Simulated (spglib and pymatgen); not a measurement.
```
CELL_PARAMETERS angstrom
     -3.51089     3.51089     2.90599
      3.51089    -3.51089     2.90599
      3.51089     3.51089    -2.90599
ATOMIC_POSITIONS crystal
  Pt 0.75000 0.75000 0.00000
  Pt 0.25000 0.25000 0.00000
  Pb 0.16066 0.66066 0.82132
  Pb 0.83934 0.33934 0.17868
  Pb 0.66066 0.83934 0.50000
  Pb 0.33934 0.16066 0.50000
```

Problem. Give the reciprocal lattice vectors (with 2π) and the volume of the Brillouin zone.

Solution. rows in 1/Å:
```
0.0000  0.8948  1.0811
0.8948  0.0000  1.0811
0.8948  0.8948  0.0000
```

Zone volume 1.731 Å⁻³.

Problem. Reduce the Γ-centred 8×8×8 Monkhorst–Pack mesh by symmetry and time reversal: how many points are left?

Solution. 59 of 512.

The structure is the DFT-relaxed one (GGA, GGA+U or r2SCAN) of Materials Project entry mp-21318. Worked out with spglib and pymatgen to 0.01 Å.
